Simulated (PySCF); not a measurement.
Gas-phase reaction: H2Se + 3 O2 = SeO2 + 2 HO2

Method: PySCF energies plus ideal-gas RRHO corrections (1 bar). † marks an energy on the PBE0/def2-TZVP geometry and frequencies; other levels use their own. MP2 freezes the core. 6-31G* has spherical d functions here. Open shells (unrestricted): O2 (multiplicity 3), HO2 (multiplicity 2); the rest are closed-shell singlets. B3LYP is the form with VWN-RPA correlation. Se: all electrons, no relativistic terms. MP2 isn't extrapolated to the basis-set limit.

```
level               ΔH°(298 K), kJ
------------------  --------------
B3LYP/6-31G*                     7
HF/def2-TZVP†                  130
M06-2X/def2-TZVP†                ?
MP2/def2-SVP†                   36
PBE/def2-SVP                     ?
PBE0/def2-QZVP†                -61
PBE0/def2-SVP†                  27
r2SCAN/def2-TZVP†                ?
ωB97M-V/def2-TZVP†               ?
ωB97X-V/def2-TZVP†             -38
```

Question: Complete the blanks.

Answer: 
- M06-2X/def2-TZVP†, ΔH°(298 K), kJ: -49
- PBE/def2-SVP, ΔH°(298 K), kJ: -23
- r2SCAN/def2-TZVP†, ΔH°(298 K), kJ: -51
- ωB97M-V/def2-TZVP†, ΔH°(298 K), kJ: -68
